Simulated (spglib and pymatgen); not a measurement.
Space group P-1 (No. 2); a = 8.631 Å, b = 8.855 Å, c = 8.971 Å, α = 88.47°, β = 89.03°, γ = 89.96°

```json
[
 {"atom": "K", "site": "2i", "symmetry": "1", "x": "0.7419", "y": "0.4922", "z": "0.0006"},
 {"atom": "K", "site": "2i", "symmetry": "1", "x": "0.2417", "y": "0.9923", "z": "0.0007"},
 {"atom": "Fe", "site": "2i", "symmetry": "1", "x": "0.4935", "y": "0.2410", "z": "0.2215"},
 {"atom": "Fe", "site": "2i", "symmetry": "1", "x": "0.0065", "y": "0.2592", "z": "0.7787"},
 {"atom": "Pb", "site": "2i", "symmetry": "1", "x": "0.0014", "y": "0.7422", "z": "0.7235"},
 {"atom": "Pb", "site": "2i", "symmetry": "1", "x": "0.5019", "y": "0.2410", "z": "0.7240"},
 {"atom": "O", "site": "2i", "symmetry": "1", "x": "0.4289", "y": "0.5069", "z": "0.5016"},
 {"atom": "O", "site": "2i", "symmetry": "1", "x": "0.9289", "y": "0.0073", "z": "0.5017"},
 {"atom": "F", "site": "2i", "symmetry": "1", "x": "0.0282", "y": "0.2897", "z": "0.5684"},
 {"atom": "F", "site": "2i", "symmetry": "1", "x": "0.4720", "y": "0.2093", "z": "0.4315"},
 {"atom": "F", "site": "2i", "symmetry": "1", "x": "0.0100", "y": "0.0375", "z": "0.7965"},
 {"atom": "F", "site": "2i", "symmetry": "1", "x": "0.4900", "y": "0.4627", "z": "0.2032"},
 {"atom": "F", "site": "2i", "symmetry": "1", "x": "0.9823", "y": "0.2527", "z": "0.0045"},
 {"atom": "F", "site": "2i", "symmetry": "1", "x": "0.4822", "y": "0.7527", "z": "0.0047"},
 {"atom": "F", "site": "2i", "symmetry": "1", "x": "0.2329", "y": "0.2605", "z": "0.8099"},
 {"atom": "F", "site": "2i", "symmetry": "1", "x": "0.2673", "y": "0.2395", "z": "0.1902"},
 {"atom": "F", "site": "2i", "symmetry": "1", "x": "0.0010", "y": "0.4835", "z": "0.8028"},
 {"atom": "F", "site": "2i", "symmetry": "1", "x": "0.4991", "y": "0.0166", "z": "0.1965"},
 {"atom": "F", "site": "2i", "symmetry": "1", "x": "0.2214", "y": "0.7465", "z": "0.2242"},
 {"atom": "F", "site": "2i", "symmetry": "1", "x": "0.7216", "y": "0.2465", "z": "0.2240"}
]
```

Primitive lattice vectors (Å):
```
8.6313  0.0000  0.0000
0.0066  8.8547  0.0000
0.1521  0.2393  8.9664
```

Question: Give the reciprocal lattice vectors (with 2π) and the volume of the Brillouin zone.

Answer: rows in 1/Å:
```
 0.7280  -0.0005  -0.0123
 0.0000   0.7096  -0.0189
 0.0000   0.0000   0.7007
```

Zone volume 0.3620 Å⁻³.

Question: Reduce the Γ-centred 5×5×5 Monkhorst–Pack mesh by symmetry and time reversal: how many points are left?

Answer: 63 of 125.

Structure: Materials Project mp-818579, relaxed with DFT. By spglib and pymatgen, symprec 0.01 Å.
